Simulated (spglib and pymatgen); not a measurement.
An unreduced description of a crystal follows.

```yaml
crystal:
  lattice:
    - [3.58108, -3.85033, 1.87717]
    - [6.56328, 2.16647, -7.89595]
    - [10.90667, 1.91977, -4.39637]
  atoms:
    - { symbol: Hf, position: [0.43296, 0.10065, 0.54575] }
    - { symbol: Hf, position: [0.38737, 0.45751, 0.50016] }
    - { symbol: Hf, position: [0.72145, 0.93443, 0.83424] }
    - { symbol: Hf, position: [0.77188, 0.58105, 0.88467] }
    - { symbol: Hf, position: [0.71890, 0.31513, 0.83169] }
    - { symbol: Hf, position: [0.43524, 0.72695, 0.54803] }
    - { symbol: N, position: [0.34159, 0.99928, 0.45438] }
    - { symbol: N, position: [0.87875, 0.64377, 0.99154] }
    - { symbol: N, position: [0.28055, 0.74318, 0.39334] }
    - { symbol: N, position: [0.27551, 0.40292, 0.38830] }
    - { symbol: O, position: [0.53376, 0.17931, 0.64655] }
    - { symbol: O, position: [0.62372, 0.85720, 0.73651] }
    - { symbol: O, position: [0.88779, 0.27988, 0.00058] }
    - { symbol: O, position: [0.53764, 0.44017, 0.65043] }
    - { symbol: O, position: [0.82648, 0.02293, 0.93927] }
    - { symbol: O, position: [0.62721, 0.58203, 0.74000] }
```

Question: Reduce this cell to its standard setting and name the space group.

Answer: Monoclinic, point group m, Pearson symbol mS32; the primitive cell holds 16 atoms. Sites, in one of the equivalent choices of origin:

Space group Cm (No. 8); a = 10.4160 Å, b = 4.0249 Å, c = 10.4936 Å, α = 90.00°, β = 90.36°, γ = 90.00°

| atom | site | symmetry | x | y | z |
|---|---|---|---|---|---|
| Hf | 2a | m | 0.1448 | 0.0000 | 0.5655 |
| Hf | 2a | m | 0.1471 | 0.0000 | 0.9369 |
| Hf | 2a | m | 0.1927 | 0.0000 | 0.2482 |
| Hf | 2a | m | 0.3082 | 0.5000 | 0.7562 |
| Hf | 2a | m | 0.3586 | 0.5000 | 0.0592 |
| Hf | 2a | m | 0.3611 | 0.5000 | 0.4373 |
| N | 2a | m | 0.2995 | 0.0000 | 0.4270 |
| N | 2a | m | 0.3045 | 0.0000 | 0.0817 |
| N | 2a | m | 0.2385 | 0.0000 | 0.7442 |
| N | 2a | m | 0.2013 | 0.5000 | 0.9258 |
| O | 2a | m | 0.0463 | 0.0000 | 0.1164 |
| O | 2a | m | 0.0424 | 0.0000 | 0.3811 |
| O | 2a | m | 0.4528 | 0.5000 | 0.6125 |
| O | 2a | m | 0.4563 | 0.5000 | 0.8842 |
| O | 2a | m | 0.1923 | 0.5000 | 0.5710 |
| O | 2a | m | 0.2536 | 0.5000 | 0.2527 |

The structure is the DFT-relaxed one (GGA, GGA+U or r2SCAN) of Materials Project entry mp-761033. Worked out with spglib and pymatgen to 0.01 Å.
